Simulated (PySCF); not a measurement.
Re(O)3(Cl), SMILES [O]=[Re](=[O])(=[O])[Cl] (ClO3Re), singlet (PBE0/def2-SVP optimised geometry):

```
5

Re    -0.573    -0.800     0.000
O     -1.118     0.800     0.000
O      1.118    -0.800     0.000
O     -1.118    -1.564    -1.406
Cl    -1.343    -1.881     1.816
```

Level of theory: PBE0/def2-TZVP, def2 effective core potentials past Kr in PySCF.

What are the frontier orbital energies and the dipole moment?

HOMO-2 -10.27 eV, HOMO-1 -10.27 eV, HOMO -10.14 eV, LUMO -3.41 eV, LUMO+1 -3.41 eV; dipole moment 1.74 D.

On the same geometry PBE/def2-TZVP, def2 effective core potentials past Kr (PySCF 2.14.0) gives HOMO-2 -8.71 eV, HOMO-1 -8.71 eV, HOMO -8.48 eV, LUMO -4.06 eV, LUMO+1 -4.06 eV; dipole moment 1.65 D.
